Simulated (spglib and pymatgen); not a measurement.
Simulated powder pattern, Cu Kα, λ = 1.54184 Å (kinematic, ideal powder, no thermal factors, no anomalous dispersion; the 14 strongest lines at most, above 1 %, up to 2θ = 90°):

| 2θ (°) | I/Imax (%) |
|---|---|
| 8.42 | 42 |
| 16.88 | 31 |
| 22.61 | 31 |
| 30.85 | 100 |
| 31.61 | 75 |
| 37.45 | 12 |
| 41.00 | 13 |
| 43.04 | 32 |
| 45.31 | 71 |
| 54.38 | 19 |
| 55.82 | 34 |
| 64.27 | 31 |
| 66.01 | 19 |
| 82.10 | 14 |

Q: Which structure gives this pattern?
A) K2NiF4, I4/mmm (No. 139), a = b = 4.0021 Å, c = 12.9996 Å, α = β = γ = 90.00°
B) ZnNiF6, R-3, hexagonal axes (No. 148), a = b = 4.8497 Å, c = 13.0967 Å, α = β = 90.00°, γ = 120.00°
C) KNiF3, Pm-3m (No. 221), a = b = c = 4.0081 Å, α = β = γ = 90.00°
D) K3Ni2F7, I4/mmm (No. 139), a = b = 4.0030 Å, c = 21.0141 Å, α = β = γ = 90.00°

A: D, K3Ni2F7, I4/mmm (No. 139), a = b = 4.0030 Å, c = 21.0141 Å, α = β = γ = 90.00°

Other candidates: KNiF3, DFT-relaxed, Materials Project mp-560976; ZnNiF6, DFT-relaxed, Materials Project mp-1391273; K2NiF4, DFT-relaxed, Materials Project mp-556546.

Structure: Materials Project mp-560449, relaxed with DFT. Worked out with spglib and pymatgen to 0.01 Å.
